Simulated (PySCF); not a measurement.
C4H7FO, SMILES [C@H]1(F)C[C@H](C1)O.

Coordinates come from a PBE0-D3(BJ)/def2-SVP optimisation. The structure was generated by enumeration; whether it is a known compound was not checked. The values are those of a single conformer.

Level of theory: HF/def2-TZVP run with PySCF.

The molecule is in vacuum.

Computed frontier levels, gap, dipole moment and polarisability:
```
Item                                                                                                           Result
---------------------------------------------------------------------------------------------  ----------------------
highest occupied level                                                                                      -11.75 eV
lowest empty level                                                                                            3.50 eV
orbital gap                                                                                                  15.24 eV
dipole moment                                                                                                  2.90 D
quadrupole, principal values (traceless, Buckingham form, about the centre of nuclear charge)   -7.76, 1.53, 6.22 D·Å
mean static polarisability                                                                       47.1 bohr³ (6.98 Å³)
polarisability, principal values                                                               43.7, 47.5, 50.2 bohr³
```
